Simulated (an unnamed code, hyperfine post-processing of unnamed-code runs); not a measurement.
# From spin density to shift: 7Li in Li2MnPHO5

A spin-polarised calculation (DFT, PBEsol+U, plane-wave PAW, default files (PAW set soft_2), collinear spin, scalar-relativistic; the unnamed code) with all Mn moments parallel (S = 2.5 each) puts a spin density ρ↑ − ρ↓ of 0.004162 e/Å³, counted along the moments, at one Li nucleus (4 Mn through links of 74 to 83° (2), 84 to 86° (2), 112° (1) and 154° (1)). Take g = 2, spin-only moments and Θ = 0 K (a pure Curie law); γ/2π of 7Li is 16.5483 MHz/T.

**Task.** Find the contact field, the hyperfine constant and the contact shift at 320 K and 270 K, supposing that the crystal is a paramagnet with these local moments at both.

1. A spin density ρ_s carries a moment density μB ρ_s, and the contact field is B_c = (2μ₀/3) μB ρ_s. For 1 e/Å³ that is 7.769 T, so B_c = 0.03233 T.

2. With H = A S·I summed over the ions, A = γB_c/(2πS) = 16.5483 × 0.03233 / 2.5 = 0.214 MHz.

3. In a field B0 the paramagnet reaches only a fraction of saturation, M/M_sat = g μB (S + 1) B0 / [3 k_B (T − Θ)]. At 320 K this is 4.8979e-03 per tesla, or 1.15 % at 2.35 T.

4. The shift is that fraction of B_c over B0, so B0 drops out: δ = 0.03233 × 4.8979e-03 × 10⁶ = 158 ppm at 320 K.

5. At 270 K it scales by (320 − Θ)/(270 − Θ) = 1.185, to 188 ppm.

6. The sign says that the spin at the nucleus is parallel to the Mn moments, as where half-filled orbitals delocalise onto the site. Over this level and the 2 others of the session's ladder with the same moment and an open gap (any hybrids aside), the field runs from 0.0216 to 0.0323 T. Spin flips in this cell gave a rough Θ of -36 K, not relied on, which would scale the first shift by 0.90. Orbital and pseudocontact parts are not included.

Wall times in the study that this comes from, which may hold more runs than are used here (unnamed code, Li2MnPHO5, 20 atoms, k-mesh 4×4×3, cutoff 420 eV), all on 4 threads of Arm Neoverse V1, shared host:

| run | level | runs | wall time |
| --- | --- | --- | --- |
| relaxation of atoms and fields at the nuclei | PBEsol+U, spin-polarised | 1 | 4 min |
| SCF and fields at the nuclei | PBEsol+U, spin-polarised | 4 | 37 to 48 s each |
| SCF and fields at the nuclei | LDA+U, spin-polarised | 1 | 49 s |
| SCF and fields at the nuclei (altered settings) | PBEsol+U, spin-polarised | 1 | 54 s |

[Hosts, paths, dates, database ids (printed as entryN), source tags and the programs' standing remarks are cut or masked in the printed files.]
